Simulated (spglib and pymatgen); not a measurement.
## Mn2CrAs3: one structure

```
CELL_PARAMETERS angstrom
      5.57287     0.00000     0.00000
      0.00000     3.43451     0.00000
     -0.03750     0.00000    18.27030
ATOMIC_POSITIONS crystal
  Mn 0.00270 0.50000 0.60340
  Mn 0.00230 0.50000 0.93560
  Mn 0.49640 0.00000 0.10130
  Mn 0.49770 0.00000 0.43560
  Mn 0.49760 0.00000 0.76930
  Mn 0.99620 0.00000 0.06300
  Mn 0.99690 0.00000 0.39960
  Mn 0.99690 0.00000 0.73100
  Cr 0.50380 0.50000 0.23150
  Cr 0.50320 0.50000 0.56520
  Cr 0.50360 0.50000 0.89760
  Cr 0.00440 0.50000 0.26840
  As 0.69800 0.50000 0.02620
  As 0.70080 0.50000 0.36080
  As 0.69830 0.50000 0.69400
  As 0.20010 0.50000 0.13940
  As 0.19850 0.50000 0.47350
  As 0.19930 0.50000 0.80600
  As 0.29940 0.00000 0.30740
  As 0.29920 0.00000 0.64020
  As 0.29970 0.00000 0.97210
  As 0.79830 0.00000 0.19280
  As 0.80370 0.00000 0.52680
  As 0.80290 0.00000 0.85940
```

**Question.** Convert this structure to an XYZ file.

**Answer.** 
```xyz
24
Lattice="5.5729 0.0000 0.0000 0.0000 3.4345 0.0000 -0.0375 0.0000 18.2703" Properties=species:S:1:pos:R:3 pbc="T T T"
Mn    -0.0076     1.7173    11.0243
Mn    -0.0223     1.7173    17.0937
Mn     2.7626     0.0000     1.8508
Mn     2.7573     0.0000     7.9585
Mn     2.7442     0.0000    14.0553
Mn     5.5493     0.0000     1.1510
Mn     5.5406     0.0000     7.3008
Mn     5.5282     0.0000    13.3556
Cr     2.7989     1.7173     4.2296
Cr     2.7831     1.7173    10.3264
Cr     2.7728     1.7173    16.3994
Cr     0.0145     1.7173     4.9037
As     3.8889     1.7173     0.4787
As     3.8919     1.7173     6.5919
As     3.8655     1.7173    12.6796
As     1.1099     1.7173     2.5469
As     1.0885     1.7173     8.6510
As     1.0804     1.7173    14.7259
As     1.6570     0.0000     5.6163
As     1.6434     0.0000    11.6966
As     1.6337     0.0000    17.7606
As     4.4416     0.0000     3.5225
As     4.4592     0.0000     9.6248
As     4.4422     0.0000    15.7015
```

The structure is the DFT-relaxed one (GGA, GGA+U or r2SCAN) of Materials Project entry mp-1222085. (spglib and pymatgen; tolerance 0.01 Å.)
